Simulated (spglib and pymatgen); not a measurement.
Simulated powder pattern, Cu Kα, λ = 1.54184 Å (kinematic, ideal powder, no thermal factors, no anomalous dispersion; the 14 strongest lines at most, above 1 %, up to 2θ = 90°):

| 2θ (°) | I/Imax (%) |
|---|---|
| 17.42 | 100 |
| 19.19 | 15 |
| 26.03 | 67 |
| 30.41 | 13 |
| 36.21 | 9.5 |
| 38.95 | 7.4 |
| 40.45 | 93 |
| 50.20 | 12 |
| 51.44 | 15 |
| 53.55 | 27 |
| 62.83 | 11 |
| 63.28 | 18 |
| 71.56 | 9.1 |
| 77.84 | 6.6 |

To which candidate does the pattern belong?
A. TiH8(NF3)2, P-3m1 (No. 164), a = b = 5.8783 Å, c = 4.6241 Å, α = β = 90.00°, γ = 120.00°
B. K2TiHF7, P2₁/m (No. 11), a = 6.1891 Å, b = 6.1726 Å, c = 9.1858 Å, α = γ = 90.00°, β = 99.97°
C. SnH6(NF2)2, P2₁/c (No. 14), a = 5.2462 Å, b = 6.3835 Å, c = 8.4629 Å, α = γ = 90.00°, β = 113.73°
D. SnH8(NF3)2, P-3m1 (No. 164), a = b = 6.2864 Å, c = 4.8407 Å, α = β = 90.00°, γ = 120.00°

A, TiH8(NF3)2, P-3m1 (No. 164), a = b = 5.8783 Å, c = 4.6241 Å, α = β = 90.00°, γ = 120.00°

Other candidates: SnH6(NF2)2, DFT-relaxed, Materials Project mp-863000; K2TiHF7, DFT-relaxed, Materials Project mp-1191204; SnH8(NF3)2, DFT-relaxed, Materials Project mp-24113.

Coordinates from mp-1189965 of the Materials Project (computed, not measured). Analysis: spglib and pymatgen, 0.01 Å.
